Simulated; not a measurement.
A self-consistent single point of Cd (P-3m1, 2 atoms in the cell) with the unnamed code.

Method: PBE (plane waves, PAW; the unnamed code).

```xyz
2
Lattice="1.4855 -2.5730 0.0000 1.4855 2.5730 0.0000 0.0000 0.0000 5.6031" Properties=species:S:1:pos:R:3 pbc="T T T"
Cd     1.4855     0.8577     1.4508
Cd     1.4855    -0.8577     4.2024
```

Reference input (self-consistent single point, DFT, PBE, plane waves, default PAW files): basis.ecutwfc = 420 eV; kpoints.mp_grid.grid = 13 13 6; hamiltonian.xc = pbe; hamiltonian.pseudopotentials = {kind: paw} (the program's default PAW files); scf.occupations.method = gaussian; scf.occupations.width = 0.1 eV. This run's input differs from it in these lines:

Input for the unnamed code:
```diff
@@ -11,3 +11,3 @@
 kpoints:
-  mp_grid: { grid: [13, 13, 6] }
+  mp_grid: { grid: [17, 17, 8] }
 hamiltonian:
@@ -16,3 +16,3 @@
 scf:
-  occupations: { method: gaussian, width: 0.1 }
+  occupations: { method: gaussian, width: 0.02 }
 output:
```

Output, abridged:

```
SCF iter   1: F=—  HF=-16508.869601 eV  |F-HF|=—  |Δ(HF+E_count)|=         —  Δρ=7.09e-4  dr2=2.74e-4  ethr=1.77e-3  ⟨swp⟩=5.3  Hψ=22316  notcnv=0
all-band conjugate gradients solve this SCF's bands
preconditioner: auto → Kerker (q_TF=auto, 2.697 Å⁻¹)
SCF iter   2: F=—  HF=-16508.870192 eV  |F-HF|=—  |Δ(HF+E_count)|=   5.91e-4  Δρ=4.60e-4  dr2=1.34e-4  ethr=6.84e-7  ⟨swp⟩=2.4  Hψ=11727  notcnv=0  defer=3
SCF iter   3: F=—  HF=-16508.870209 eV  |F-HF|=—  |Δ(HF+E_count)|=   1.72e-5  Δρ=8.58e-5  dr2=5.21e-6  ethr=3.36e-7  ⟨swp⟩=2.6  Hψ=8485  notcnv=0  defer=3
SCF iter   4: F=—  HF=-16508.870208 eV  |F-HF|=—  |Δ(HF+E_count)|=   1.45e-6  Δρ=5.63e-5  dr2=9.57e-7  ethr=1.30e-8  ⟨swp⟩=2.0  Hψ=8529  notcnv=0  defer=3
SCF iter   5: F=—  HF=-16508.870208 eV  |F-HF|=—  |Δ(HF+E_count)|=   1.15e-7  Δρ=1.68e-5  dr2=1.40e-7  ethr=2.39e-9  ⟨swp⟩=2.9  Hψ=11798  notcnv=0  defer=3
SCF iter   6: F=-16508.870208 eV  HF=-16508.870208 eV  |F-HF|=1.06e-8  |Δ(HF+E_count)|=   5.57e-8  Δρ=4.08e-6  dr2=1.96e-8  ethr=2.50e-10  ⟨swp⟩=3.9  Hψ=16833  notcnv=0
SCF 1 converged in 6 iterations: F = -16508.870208 eV  dr2 = 1.96e-8
Free energy (F): -16508.870208 eV
Internal energy: -16508.869969 eV  (E = F + TS)
E sigma→0 (E₀):  -16508.870088 eV
Entropy (-TS):   -0.000238 eV (-0.119 meV/atom)
Fermi energy:    14.931804 eV
--- Forces (eV/Å), atoms counted from 1 ---
  atom   1  Cd    -0.00000000     0.00000000    -0.11310089
  atom   2  Cd     0.00000000    -0.00000000     0.11310089
--- Stress (GPa, compression-positive) ---
        3.913475       0.000000      -0.000000
       -0.000000       3.913475      -0.000000
       -0.000000      -0.000000       2.616853
  P = ⅓ Tr σ = 3.4813 GPa (34.813 kbar)
  The stress holds the Pulay correction. Without it, at fixed plane waves, as pw.x and ABINIT print it: P = 3.4152 GPa
```

The run converged in 6 iterations. Against the reference run the free energy goes up by 8.8 meV/atom, the pressure goes from 3.34 to 3.48 GPa and the largest force goes from 0.103 to 0.113 eV/Å.

The starting cell has typed, rounded lattice constants, without a prior relaxation at this level. Its lattice was rescaled by up to half a per cent. One atom was moved a little off its site on purpose. With a pressure of about 3 GPa the cell is away from its equilibrium volume at this level. The unnamed code's pressure includes its estimate of the finite-basis (Pulay) stress.
